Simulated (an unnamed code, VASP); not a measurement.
# Hf2NCl2 (Hf2NCl2 MXene monolayer): VASP beside the unnamed code

Wanted: the spread between two codes on one cell, functional and k mesh. The structure shown is the start of the unnamed-code relaxation below; VASP solves that cell, so the two are compared at the walk's first step.

Main program and level: unnamed code; plane waves, with VASP 6.6.1 beside it; PBEsol with D3(BJ).

## 1. The starting structure

The cell holds 5 atoms: 2 Cl, 2 Hf and 1 N. Cell: a = 3.217 Å, b = 3.218 Å, c = 43.363 Å, α = 90.0°, β = 90.0°, γ = 120.0°. Vacuum lies along c.

## 2. The unnamed code: relaxation, PBEsol with D3(BJ)

The unnamed code runs on its default PAW (the set named soft_2) files.

The two programs are compared at the cell with which this relaxation starts, whose forces are those of its first step.

Input file input.yaml:

```yaml
crystal:
  lattice:
    - [3.2175, 0.0, 0.0]
    - [-1.60875, 2.7864367367, 0.0]
    - [0.0, 0.0, 43.3630311288]
  atoms:
    - { symbol: Cl, position: [0.3333333333, 0.6666666667, 0.4289368044] }
    - { symbol: Hf, position: [0.6666666667, 0.3333333333, 0.4707229927], spin: 1.0 }
    - { symbol: "N", position: [0.0, 0.0, 0.5] }
    - { symbol: Hf, position: [0.3333333333, 0.6666666667, 0.5292770073], spin: 1.0 }
    - { symbol: Cl, position: [0.6666666667, 0.3333333333, 0.5710631956] }
  periodic: [true, true, false]
magnetization:
  spin_polarized: true
kpoints:
  mp_grid: { grid: [12, 12, 1] }
hamiltonian:
  xc: pbesol
  dispersion: d3bj
scf:
  occupations: { method: fermi_dirac, width: 0.05 }
  convergence: { dr2_threshold: 1.0e-09 }
relax:
  f_tol: 0.004
  max_steps: 90
  cell: {}
output:
  write_potential: true
  write_density: true
  volumetric_format: npy
```

Command:

```sh
> dft run input.yaml --threads 4 --pin off --max-ram 12288MiB --backend cpu --events-out ev --progress --plain --runs-dir out
```

Numbers of over 12 decimals in the logs are rounded to 6 here.

Log:

```text
Warning: relax.cell: scf.convergence.dr2_threshold = 1e-9 eV is looser than the 1.91392266649e-10 eV advised for a relaxation that steers and ends on the stress (1e-10 eV for each atom of the cell: 5, times the square of relax.cell.stress_2d_tol = 0.05 N/m over 16.2 Å (the atoms' height at the walk's start and 5 Å past either face), 3.093e-2 GPa, over a crystal's default 0.05). What an SCF threshold leaves in a stress goes as its square root, and in the free energy as the threshold itself, and one threshold admits the most on a small cell: [figures from the program's tests cut] Set scf.convergence.dr2_threshold to 1.91392266649e-10 eV or tighter. [rest of the remark cut]
Engine: dft, x86_64-unknown-linux-gnu
Pseudopotentials: kind: paw
Pseudopotential: Cl, paw, valence charge 7, recommended cutoff 420 eV (normal), Cl.paw
Pseudopotential: Hf, paw, valence charge 26, recommended cutoff 420 eV (normal), Hf.paw
Pseudopotential: N, paw, valence charge 5, recommended cutoff 420 eV (normal), N.paw
Functional definition: PBEsol
  exchange = pbesol_x
  correlation = pbesol_c
Crystal: 5 atoms, lattice volume = 388.765 Å³
Basis set: ecut = 420 eV, 7717 PW (Γ), exchange–correlation on 48×48×600 points (8 copies of the dense FFT grid, shifted against one another)
Bands: 44, of which v1, the nominal top of the filled ones, is band 36 counted from 1 (35 counted from 0)
Symmetry: 12 space group operations
Space group: P-3m1 (ITA 164), of the structure as read, at distance tolerance 7.3e-5 Å
Magnetic group: BNS 164.85 (UNI 1315), of the structure as read, at distance tolerance 7.3e-5 Å
k-points: 19 of 144
Non-local potential: Cl, projectors of the file, l = 0: 2, l = 1: 2, l = 2: 2
Non-local potential: Hf, projectors of the file, l = 0: 3, l = 1: 2, l = 2: 2, l = 3: 3
Non-local potential: N, projectors of the file, l = 0: 2, l = 1: 2, l = 2: 1
PAW form: soft (Blöchl's): semilocal exchange-correlation on the pseudo side does not see the compensation charge
PAW frozen core: Cl, regenerated for the run's functional, and the local potential with it (the file was generated under x = pbe(κ = 0.804, μ = 0.219515), c = pbe(β = 0.066725))
PAW frozen core: Hf, regenerated for the run's functional, and the local potential with it (the file was generated under x = pbe(κ = 0.804, μ = 0.219515), c = pbe(β = 0.066725))
PAW frozen core: N, regenerated for the run's functional, and the local potential with it (the file was generated under x = pbe(κ = 0.804, μ = 0.219515), c = pbe(β = 0.066725))
PAW one-centre angular grid: Cl, 110 points (default); XC on 64 Gauss nodes
PAW one-centre angular grid: Hf, 590 points (default); XC on 64 Gauss nodes
PAW one-centre angular grid: N, 110 points (default); XC on 64 Gauss nodes
Initial density: superposition of atomic densities (neutral atoms: chi_scale 0, normalization atom)
Starting moments: Σ|m| = 2 μB on 2 of 5 sites
Initial wavefunctions: pseudopotential atomic-orbital guess
Functional: x = pbesol(κ = 0.804, μ = 0.123457), c = pbesol(β = 0.046)
SCF iter   1: F=—  HF=-33708.012611 eV  |F-HF|=—  |Δ(HF+E_count)|=         —  Δρ=2.10e-2 (↑2.10e-2 ↓2.01e-2)  dr2=1.35e1  dr2_m=1.21e-1  M=0.641 μB ∫|m|=0.752 μB  β_m=0.30  ethr=3.10e-3  ⟨swp⟩=16.1  Hψ=11440  notcnv=0  defer=3
Mixer restart at iter 1: flushing history
preconditioner: auto → LDOS  [metal: Δε(μ)=0.059 eV  Ē_g=17.174 eV  σ=0.050 eV  W_gap=0.28  n_scr=28 (ndim 8)  ℏωp=15.4 eV  f_vac=0.780  D(μ)=2.52/eV (n_scr^D=14)]
spin=Collinear: LDOS preconditioning applied to the charge; magnetization (m = ρ↑ − ρ↓) channel mixes plain (no charge-response kernel on spin).
SCF iter   2: F=—  HF=-33706.874278 eV  |F-HF|=—  |Δ(HF+E_count)|=    1.14e0  Δρ=1.58e-2 (↑1.58e-2 ↓1.52e-2)  dr2=7.68e0  dr2_m=8.14e-2  M=0.449 μB ∫|m|=0.580 μB  β_m=0.65  ethr=3.10e-3  ⟨swp⟩=3.0  Hψ=2704  notcnv=0  defer=72
SCF iter   3: F=—  HF=-33705.583926 eV  |F-HF|=—  |Δ(HF+E_count)|=    1.29e0  Δρ=3.14e-3 (↑2.87e-3 ↓3.14e-3)  dr2=9.16e-2  dr2_m=2.60e-3  M=0.073 μB ∫|m|=0.127 μB  β_m=0.68  ethr=3.10e-3  ⟨swp⟩=4.6  Hψ=4159  notcnv=0  defer=67
SCF iter   4: F=—  HF=-33705.586485 eV  |F-HF|=—  |Δ(HF+E_count)|=         —  Δρ=1.17e-3 (↑1.17e-3 ↓8.35e-4)  dr2=1.56e-2  dr2_m=1.16e-3  M=0.030 μB ∫|m|=0.061 μB  β_m=0.68  ethr=1.29e-4  ⟨swp⟩=4.4  Hψ=4922  notcnv=0  defer=63
[...]
iter 6 met the thresholds in force, and the SCF goes on: an eigenvalue changes by 0.88 meV, over its tolerance of 0.05 meV (output.eigenvalues, Limitations)
SCF iter   6: F=-33705.793542 eV  HF=-33705.793542 eV  |F-HF|=1.20e-7  |Δ(HF+E_count)|=   3.91e-7  Δρ=5.79e-8 (↑5.79e-8 ↓5.69e-8)  dr2=4.98e-11  dr2_m=6.72e-13  M=-0.000 μB ∫|m|=0.000 μB  β_m=1.00  ethr=1.00e-12  ⟨swp⟩=10.2  Hψ=11094  notcnv=0
Mixer restart at iter 6: flushing history
SCF iter   7: F=-33705.793542 eV  HF=-33705.793542 eV  |F-HF|=5.38e-10  |Δ(HF+E_count)|=   1.20e-7  Δρ=8.01e-8 (↑7.79e-8 ↓8.01e-8)  dr2=6.76e-10  dr2_m=1.03e-13  M=-0.000 μB ∫|m|=0.000 μB  ethr=1.00e-12  ⟨swp⟩=10.1  Hψ=12606  notcnv=0
the starting moments were not kept: the SCF closed with an absolute magnetisation of 8.7e-7 μB, where they sum to 2 μB in size (2 sites). That is at most 0.1 of that sum. Measured as dr2_m measures the in/out step, that magnetisation stands 6.3e-14 eV from none, at or under the dr2_threshold of 1.0e-9 eV: it is no larger than a step whose dr2_m would equal this threshold.
SCF 9 converged in 7 iterations: F = -33705.793542 eV  dr2 = 6.76e-10
relax step   9: F+E_penalty+E_count = -33705.79354204 eV  Δ(F+E_penalty+E_count) = -1.057e-4 eV  max|allowed force component| = 3.666e-4 eV/Å  Δτ_max = 0.0000 Å  P = +0.012 N/m  Ω = 416.151 Å³  fix = [c, alpha, beta]  reactions: c +0.000 N/m  stress off target by 1.19e-2 N/m on what of the cell is left free  SCF on the basis re-selected at this cell (its energy is not comparable with the rows above)  (7 SCF iters)
basis re-selected at this cell: Δ(F+E_penalty+E_count) = -1.057e-4 eV, ΔP = +0.000 N/m vs the last step (what re-selecting the basis moved, of the pressure what is left beyond the Pulay correction that the steps carried, after the strain that the cell walked since its last selection, with what the two solves' SCF thresholds leave and, on support functions, any second-order correction that the steps lacked; it is no m [...]
WARN: The output density's exchange-correlation potential varies sharply where the density is thin. Do not read a vacuum level from v_tot or v_xc, or from such a field of the output density. On a cell that repeats whose density bears no net charge and no dipole along the vacuum's axis use v_es (v_loc + v_h of the components); under efield.dipole_correction with no amplitude use v_es + v_field, which holds any externa [...]
SCF converged after 7 iterations
an eigenvalue changed by more than its tolerance at an iteration that met the thresholds in force, so the SCF went on 2 times, its first undamped step at iteration 6: the last check found none over its tolerance
Magnetization: -0.0000 μB (35.5000 up, 35.5000 down)
Absolute magnetization: 0.0000 μB (∫|ρ↑−ρ↓|, with the PAW one-centre terms)
Spin contamination: 0.0000 ħ² per cell (⟨S²⟩ above its minimum at these occupations)
Per-site moments (μB) at R_I (Å): [(-1.0021085337038674e-8, 1.072589), (-1.135541463044377e-7, 0.915230), (1.1439324701686703e-7, 0.915230), (-1.135541463005034e-7, 0.915230), (-1.0021085469698394e-8, 1.072589)]
Free energy (F): -33705.793542 eV
Harris-Foulkes:  -33705.793542 eV  (|F-HF|=5.38e-10)
Internal energy: -33705.778034 eV  (E = F + TS)
E sigma→0 (E₀):  -33705.785788 eV
Entropy (-TS):   -0.015508 eV (-3.102 meV/atom)
Fermi energy:    -3.389796 eV
--- Per-component energies (eV) ---
  E_band       = -1448.443199
  E_kinetic    = 1309.322556
  E_local      = -436608.813138  (includes V_loc(G=0)·N_el)
  E_nonlocal   = -2373.542194
  E_hartree    = 217125.862435
  E_xc         = -870.157181
  E_vxc        = -855.541420  (∫ρ·V_xc dr)
  E_paw        = -15019.667079  (= ΣΔE_a)
  E_vpaw       = 2828.415876  (= ΣTr[D̂ρ^β])
  E_aug_tail   = 0.000276  (compensation charges beyond the density's cutoff)
  E_ewald      = 202729.726308
  E_disp       = -1.197165  (pairwise vdW)
  E_core_change = 2.687146  (= ΣΔE_core)
  E_smearing   = -0.015508  (= −TS)
  E_closure    = -0.000000  (closes the sum)
  Σ components = -33705.793542   (vs F -33705.793542, Δ=0.00e0)
--- Forces (eV/Å), atoms counted from 1 ---
  atom   1  Cl     0.00000000     0.00000000     0.00023314
  atom   2  Hf    -0.00000000    -0.00000000    -0.00036659
  atom   3  N      0.00000000     0.00000000     0.00000000
  atom   4  Hf     0.00000000     0.00000000     0.00036659
  atom   5  Cl    -0.00000000    -0.00000000    -0.00023314
  max |Σ_I F_I| component: 2.89e-17 eV/Å
--- 2D stress c σ (N/m, compression-positive) ---
        0.011861       0.000000       0.000000
        0.000000       0.011861       0.000000
        0.000000       0.000000       0.000000
  P = ½ c Tr σ = 0.0119 N/m
--- Band table (eV; the first three rows and the last of 38) ---
  k-point 0 ↑: bands = [... 32 lower, -7.5805, -7.5805, -4.0889, -4.0889, -2.9770, -2.5753, -2.2469, -1.1023, ... 4 higher]
  k-point 1 ↑: bands = [... 32 lower, -7.9842, -7.6931, -4.3869, -3.9177, -2.9587, -2.2706, -2.0394, -1.2116, ... 4 higher]
  k-point 2 ↑: bands = [... 32 lower, -8.3527, -7.9354, -4.9832, -3.4548, -2.9684, -2.0798, -1.6416, -0.9940, ... 4 higher]
  k-point 18 ↓: bands = [... 32 lower, -9.3796, -8.8986, -3.5594, -3.5594, -3.4227, -0.9711, -0.0787, -0.0787, ... 4 higher]
  the weakly bound empty levels are not read free of the cell's end (no_gap_told)
--- Relaxed structure (7 steps of the walk, 7 accepted, 2 SCFs on fresh bases) ---
  F+E_penalty+E_count = -33705.79354204 eV   max|allowed force component| = 3.666e-4 eV/Å   (the final SCF, on the basis selected at the relaxed cell)
  cell:  # Å, volume = 416.1507 Å³
    - [3.328896, 0.0, 0.0]
    - [-1.664448, 2.882908, 0.0]
    - [0.0, 0.0, 43.3630311288]
  atoms:
    - { symbol: Cl, position: [0.333333, 0.666667, 0.434046] }
    - { symbol: Hf, position: [0.666667, 0.333333, 0.474435] }
    - { symbol: N, position: [0, 0, 0.500000] }
    - { symbol: Hf, position: [0.333333, 0.666667, 0.525565] }
    - { symbol: Cl, position: [0.666667, 0.333333, 0.565954] }
```

Wall time 3.2 min (4 threads of Intel Xeon Platinum 8259CL at 2.50GHz (Skylake/Cascade Lake), shared host); peak memory 1.3 GiB.

(Part 1 of 2 ends here.)

[Lines on the potential files, build, host, timing and source positions are cut from VASP's logs without a mark.]

[Logs are printed without paths, hosts, clocks, repeated set-up lines and the standing remarks that a program may print on its own settings, such as how far it seeks lower states.]

[Hosts, paths, dates, database ids (printed as entryN), source tags and the programs' standing remarks are cut or masked in the printed files.]

[VASP runs that did not converge can be left out without a line of their own.]
